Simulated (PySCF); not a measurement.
Isomers of C3H4O. All species are isolated molecules in the gas phase. One relaxed conformer stands for each flexible species; it need not be the lowest. Strings in code marks are SMILES.

These are PBE-D3(BJ)/def2-TZVP // B3LYP-D3(BJ)/def2-TZVP in PySCF 2.14.0 values and carry that method's errors. 

```json
[
 {"species": "`CC=C=O`", "HOMO (eV)": "-5.38", "dipole moment (D)": "1.76"},
 {"species": "`C=C=CO`", "HOMO (eV)": "___", "dipole moment (D)": "–"},
 {"species": "`C1[C@H]2[C@@H]1O2`", "HOMO (eV)": "-5.22", "dipole moment (D)": "2.24"},
 {"species": "`C#CCO`", "HOMO (eV)": "___", "dipole moment (D)": "–"},
 {"species": "`C=CC=O` (C–C–C–O torsion 180°)", "HOMO (eV)": "-5.94", "dipole moment (D)": "–"},
 {"species": "`CC1=CO1`", "HOMO (eV)": "-4.26", "dipole moment (D)": "2.53"}
]
```

### Question
What belongs in the gaps?

### Answer

- `C=C=CO`, HOMO (eV): -5.33
- `C#CCO`, HOMO (eV): -6.49
